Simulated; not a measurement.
## Cost against accuracy: vacuum between outermost atoms (Å) for a (100) slab of CaO (cut from a parent of space group no. 225; 12 atoms in the cell)

Cell: a = 3.3991 Å, b = 4.8071 Å, c = 28.0178 Å, α = 90.00°, β = 90.00°, γ = 135.00°.

Level of theory: PBE, PAW files (plane waves).

Base settings: kpoints.mp_grid.grid = 7 5 1; hamiltonian.xc = pbe; hamiltonian.pseudopotentials = {kind: paw} (the program's default PAW files); scf.occupations.method = cold; scf.occupations.width = 0.1 eV.

Misses are taken against the tightest run, 28.0, which need not be fully converged itself. The energy is the free energy per atom.

The count of work is k-points × plane waves × bands × iterations; it is no time, and leaves out set-up, grids and terms that scale otherwise. 

The starting cell comes from a database of computed structures (which also holds hypothetical and non-ambient phases and stackings), without a prior relaxation at this level. The slab is cut from that crystal, and its faces are unrelaxed. Its atoms were displaced at random. Spin polarisation is off, though cut faces can carry moments; a gap of a slab can lie between surface states. In the base run, forces exceed 1 eV/Å.

The runs (vacuum between outermost atoms (Å)): 3.0 | 4.0 | 5.0 | 6.0 | 8.0 | 10.0 | 12.0 | 15.0 | 15.8 | 18.0 | 22.0 | 28.0.

Question: Which is the coarsest setting among those run that, with all tighter ones, holds the energy within 5 meV/atom of the reference, and what does it save?

Answer: 5.0, off by 1.9 meV/atom; it needs 0.43 of the reference's count of work.

Question: Which is the coarsest setting among those run that, with all tighter ones, holds the energy within 1 meV/atom of the reference, and what does it save?

Answer: 6.0, off by 0.36 meV/atom; it needs 0.45 of the reference's count of work.

Question: What does the step from 3.0 to 22.0 buy?

Answer: It takes the miss in the energy from 45 to 0.00 meV/atom, for 2.7 times the count of work.

```csv
vacuum between outermost atoms (Å),energy less reference (meV/atom),largest difference in the force on any atom (eV/Å),gap on the mesh less reference (eV),count of work / reference
3.0,-45.50,0.513,0.396,0.32
4.0,-10.15,0.190,-0.005,0.37
5.0,-1.90,0.052,-0.291,0.43
6.0,-0.36,0.020,-0.338,0.45
8.0,-0.02,0.011,-0.246,0.54
10.0,-0.01,0.008,-0.102,0.55
12.0,-0.01,0.006,-0.025,0.60
15.0,-0.01,0.004,0.003,0.68
15.8,0.00,0.004,0.004,0.70
18.0,0.00,0.003,0.004,0.75
22.0,0.00,0.002,0.002,0.86
28.0,0.00,0.000,0.000,1.0
```

Keys are those of the program.
